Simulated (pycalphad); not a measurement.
Source of the numbers: pycalphad with the COST 507 light-alloy database (1999); pressure 1 atm. The data set is of 1999 and partly superseded. Amounts are mole fractions of atoms.

**Question.** Give the equilibrium state of Zn-2.07Sn (at.%) at 500 K.

**Answer.** 
```
T = 500.00 K, P = 101325 Pa, N = 1 mol of atoms
G = -22402 J/mol, H = 5562 J/mol, S = 55.93 J/(mol K)  (SER reference)
chemical potentials (J/mol): Zn -22287, Sn -27820
phase             fraction      x(Zn)      x(Sn)
HCP_ZN              0.9754     0.9993   0.000706
LIQUID              0.0246     0.1857     0.8143
```

**Question.** Give the equilibrium state of Zn-2.07Sn (at.%) at 400 K.

**Answer.** hcp (Zn), fraction 0.979, with 0.01 Sn at.%; bct (Sn), fraction 0.021, with 99.62 Sn at.%.

HCP_ZN is hcp (Zn).
